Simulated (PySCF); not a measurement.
Gas-phase reaction: Al(OH)3 + 3 H2 + NH3 ⇌ AlH3.NH3 + 3 H2O

Method: PySCF energies (xtb for GFN2) plus ideal-gas RRHO corrections (1 bar). † marks an energy on the PBE0/def2-TZVP geometry and frequencies; other levels use their own. All species are closed-shell singlets. Adducts (AlH3.NH3) have no counterpoise correction, and HF, PBE, BLYP, B3LYP and PBE0 lack dispersion. Al(OH)3, AlH3.NH3: computed as isolated molecules; such fragments, hydroxides, amides, oligomers or adducts are transient or little studied in the gas.

HF/def2-TZVP† gives ΔH°(298 K) = 263 kJ.

**Question.** What do ωB97X-V/def2-TZVP†, GFN2-xTB, BLYP/def2-TZVP† give?

**Answer.** ωB97X-V/def2-TZVP†: 272 kJ; GFN2-xTB: 233 kJ; BLYP/def2-TZVP†: 302 kJ. For scale, ΔH°(298 K) is 263 kJ at this level, 279 kJ at ωB97M-V/def2-TZVP†, and runs from 226 to 314 kJ over the 20 levels computed.
